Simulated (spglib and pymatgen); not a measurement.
# LiMg: a form to analyse

An unreduced description of a crystal follows.

```cif
data_Li4Mg4
_chemical_formula_sum 'Li4 Mg4'
_space_group_name_H-M_alt 'P 1'
_space_group_IT_number 1
_cell_length_a 5.90261
_cell_length_b 14.63737
_cell_length_c 6.18184
_cell_angle_alpha 51.319
_cell_angle_beta 59.161
_cell_angle_gamma 24.128
loop_
_space_group_symop_operation_xyz
  'x, y, z'
loop_
_atom_site_label
_atom_site_type_symbol
_atom_site_fract_x
_atom_site_fract_y
_atom_site_fract_z
_atom_site_occupancy
Li1 Li 0.43316 0.16415 0.96065 1
Li2 Li 0.26672 0.99773 0.54387 1
Li3 Li 0.43316 0.66415 0.46065 1
Li4 Li 0.26672 0.49773 0.04387 1
Mg1 Mg 0.43278 0.66584 0.96084 1
Mg2 Mg 0.26710 0.99604 0.04368 1
Mg3 Mg 0.26710 0.49604 0.54368 1
Mg4 Mg 0.43278 0.16584 0.46084 1
```

Task: Reduce this cell to its standard setting and name the space group.

Result: Monoclinic, point group 2/m, Pearson symbol mS8; the primitive cell holds 4 atoms. Sites, in one of the equivalent choices of origin:

Space group C2/m (No. 12); a = 11.3941 Å, b = 3.0882 Å, c = 5.3552 Å, α = γ = 90.00°, β = 117.18°

| atom | site | symmetry | x | y | z |
|---|---|---|---|---|---|
| Li | 4i | m | 0.1252 | 0.5000 | 0.2916 |
| Mg | 4i | m | 0.1237 | 0.0000 | 0.7935 |

Structure: Materials Project mp-1094568, relaxed with DFT. Worked out with spglib and pymatgen to 0.01 Å.
